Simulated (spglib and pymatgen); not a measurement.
```cif
data_As8Ir4
_chemical_formula_sum 'As8 Ir4'
_space_group_name_H-M_alt 'P21/c'
_space_group_IT_number 14
_space_group_name_Hall '-P 2ybc'
_cell_length_a 6.09372
_cell_length_b 6.09813
_cell_length_c 6.19401
_cell_angle_alpha 90.000
_cell_angle_beta 112.833
_cell_angle_gamma 90.000
loop_
_space_group_symop_operation_xyz
  'x, y, z'
  '-x, -y, -z'
  '-x, y+1/2, -z+1/2'
  'x, -y+1/2, z+1/2'
loop_
_atom_site_label
_atom_site_type_symbol
_atom_site_symmetry_multiplicity
_atom_site_Wyckoff_symbol
_atom_site_fract_x
_atom_site_fract_y
_atom_site_fract_z
_atom_site_occupancy
As1 As 4 e 0.84558 0.12600 0.12588 1
As2 As 4 e 0.33827 0.37114 0.18388 1
Ir1 Ir 4 e 0.27221 0.00045 0.29152 1
```

Question: Describe the stacking of atomic layers parallel to (100) and the surface mesh of an ideal cut.

Answer: Surface mesh 6.098 Å × 6.194 Å, angle 90.0°, area 37.77 Å². The stacking repeats (up to a lateral shift) every 5.616 Å. Layers (atoms within 0.1 Å grouped), per mesh:

| layer | height (Å) | atoms | gap to next (Å) |
|---|---|---|---|
| 1 | 0.00 | As2 | 0.37 |
| 2 | 0.37 | Ir2 | 0.66 |
| 3 | 1.03 | As2 | 1.73 |
| 4 | 2.77 | As2 | 0.66 |
| 5 | 3.43 | Ir2 | 0.37 |
| 6 | 3.80 | As2 | 1.82 |

Structure: Materials Project mp-15649, relaxed with DFT. Worked out with spglib and pymatgen to 0.01 Å.
